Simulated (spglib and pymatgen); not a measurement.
# SmH$_{2}$: a form to analyse

The cell below is in an arbitrary setting: basis, origin, orientation and order of atoms are not standard.

```
CELL_PARAMETERS angstrom
     -2.68848     2.68848     0.00000
      2.68848     2.68848     5.37696
      2.68848     2.68848     0.00000
ATOMIC_POSITIONS crystal
  H  0.17450 0.16727 0.19749
  H  0.67450 0.66727 0.19749
  H  0.67450 0.16727 0.69749
  H  0.17450 0.66727 0.69749
  Sm 0.67450 0.41727 0.94749
  Sm 0.17450 0.91727 0.94749
```

Problem. Find the space group, the conventional cell and the occupied Wyckoff positions.

Solution. Cubic, point group m-3m, Pearson symbol cF12, fluorite structure; the primitive cell holds 3 atoms. Sites, in one of the equivalent choices of origin:

Space group Fm-3m (No. 225); a = b = c = 5.3770 Å, α = β = γ = 90.00°

```csv
atom,site,symmetry,x,y,z
Sm,4a,m-3m,0.0000,0.0000,0.0000
H,8c,-43m,0.2500,0.2500,0.2500
```

The structure is the DFT-relaxed one (GGA, GGA+U or r2SCAN) of Materials Project entry mp-24658. By spglib and pymatgen, symprec 0.01 Å.
